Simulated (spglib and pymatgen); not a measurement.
Pm: one structure

Space group Fm-3m (No. 225); a = b = c = 5.1684 Å, α = β = γ = 90.00°

```tsv
atom	site	symmetry	x	y	z
Pm	4a	m-3m	0.0000	0.0000	0.0000
```

**Question.** List the strongest reflections for neutron radiation (λ = 1.5401 Å).

**Answer.** Simulated powder pattern, neutron, λ = 1.5401 Å (kinematic, ideal powder, no thermal factors, coherent scattering alone; the 30 strongest lines at most, above 1 %, up to 2θ = 90°):

| 2θ (°) | d (Å) | I/Imax (%) | hkl |
|---|---|---|---|
| 29.91 | 2.984 | 100 | (111) |
| 34.67 | 2.584 | 57 | (200) |
| 49.85 | 1.827 | 60 | (220) |
| 59.23 | 1.558 | 91 | (311) |
| 62.15 | 1.492 | 28 | (222) |
| 73.16 | 1.292 | 17 | (400) |
| 81.00 | 1.186 | 60 | (331) |
| 83.57 | 1.156 | 58 | (420) |

Coordinates from mp-1186429 of the Materials Project (computed, not measured). (spglib and pymatgen; tolerance 0.01 Å.)
